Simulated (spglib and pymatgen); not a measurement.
Space group I4/m (No. 87); a = b = 6.6123 Å, c = 4.1506 Å, α = β = γ = 90.00°

```json
[
 {"atom": "Ti", "site": "8h", "symmetry": "m..", "x": "0.3913", "y": "0.2166", "z": "0.0000"},
 {"atom": "O", "site": "8h", "symmetry": "m..", "x": "0.0911", "y": "0.3108", "z": "0.0000"},
 {"atom": "O", "site": "2b", "symmetry": "4/m..", "x": "0.0000", "y": "0.0000", "z": "0.5000"}
]
```

Expand the sites to the full conventional cell.

18 atoms, in fractional coordinates:

```
atom       x       y       z
----  ------  ------  ------
Ti    0.1087  0.2834  0.5000
Ti    0.2166  0.6087  0.0000
Ti    0.2834  0.8913  0.5000
Ti    0.3913  0.2166  0.0000
Ti    0.6087  0.7834  0.0000
Ti    0.7166  0.1087  0.5000
Ti    0.7834  0.3913  0.0000
Ti    0.8913  0.7166  0.5000
O     0.0911  0.3108  0.0000
O     0.1892  0.5911  0.5000
O     0.3108  0.9089  0.0000
O     0.4089  0.1892  0.5000
O     0.5911  0.8108  0.5000
O     0.6892  0.0911  0.0000
O     0.8108  0.4089  0.5000
O     0.9089  0.6892  0.0000
O     0.0000  0.0000  0.5000
O     0.5000  0.5000  0.0000
```

Structure: Materials Project mp-10734, relaxed with DFT. (spglib and pymatgen; tolerance 0.01 Å.)
